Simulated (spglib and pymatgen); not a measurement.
Space group I4/mmm (No. 139); a = b = 3.555 Å, c = 9.712 Å, α = β = γ = 90.00°

```json
[
 {"atom": "Sm", "site": "2a", "symmetry": "4/mmm", "x": "0.0000", "y": "0.0000", "z": "0.0000"},
 {"atom": "Co", "site": "4d", "symmetry": "-4m2", "x": "0.0000", "y": "0.5000", "z": "0.2500"},
 {"atom": "B", "site": "4e", "symmetry": "4mm", "x": "0.0000", "y": "0.0000", "z": "0.3392"}
]
```

Task: Decompose the zone-centre vibrations into irreducible representations and say which are IR or Raman active.

Result: Point group 4/mmm, 5 atoms in the primitive cell, 15 modes. Γ = A1g + B1g + 2Eg + 3A2u + 3Eu. Acoustic: A2u + Eu. IR active: 2A2u + 2Eu. Raman active: A1g + B1g + 2Eg. Silent: none. (Labels as in phonopy's character tables, standard setting.)

The structure is the DFT-relaxed one (GGA, GGA+U or r2SCAN) of Materials Project entry mp-4073. Analysis: spglib and pymatgen, 0.01 Å.
